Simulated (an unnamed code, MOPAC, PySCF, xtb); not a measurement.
Pair of molecules: FH2Sb (SMILES [F][SbH2]) (first 4 atoms) with FH2Sb (SMILES [F][SbH2]); geometry from B3LYP-D3(BJ)/def2-TZVP, rigid monomers moved along the line of their centres of mass till F1···Sb6 is 5.13 Å.
(charge 0, multiplicity 1):
```xyz
8

F      1.0039    -0.0292     0.9128
Sb    -0.7070    -0.0093    -0.0477
H     -1.1484    -1.5950     0.4409
H      0.0398    -0.6568    -1.4681
F     -0.4265     0.0161     5.0770
Sb     1.2498    -0.3485     6.0293
H      1.3699    -1.9658     5.4653
H      0.3827    -0.9003     7.4214
```

Interaction energies are E(AB) − E(A) − E(B) at the monomers' geometry in the complex; basis-set methods are counterpoise corrected.

Cores are frozen in the correlated methods. Filled d and f shells under p-block atoms count as core. CBS: X⁻³ extrapolation of the correlation energy, Hartree–Fock from the larger set. The state reached by PM7 isn't checked; PM7 holds dispersion and hydrogen-bond terms.

Codes used: unnamed code (Gaussian orbitals); MOPAC for PM7 (differences of heats of formation); PySCF for the dispersion terms; xtb for the GFN methods. Values without a source in brackets are computed. In def2 rows elements past Kr take small-core potentials, without spin–orbit coupling.

```
level                                                 interaction energy (kcal/mol)
----------------------------------------------------  -----------------------------
PM7                                                                           -1.14
GFN1-xTB                                                                      -0.82
HF/def2-SVPD                                                                  -0.90
HF/def2-TZVPPD                                                                -0.88
B3LYP/def2-TZVPPD                                                               ___
B3LYP-D4/def2-TZVPPD                                                            ___
MP2/def2-SVPD                                                                 -0.93
CCSD(T)/def2-SVPD                                                             -0.95
MP2/CBS(def2-SVPD, def2-TZVPPD) + ΔCCSD(T)/def2-SVPD                          -0.91
```

Task: Fill in the missing entries.

Result: 
- B3LYP/def2-TZVPPD, interaction energy (kcal/mol): -0.61
- B3LYP-D4/def2-TZVPPD, interaction energy (kcal/mol): -1.05

The unnamed code is a program for electronic structure.
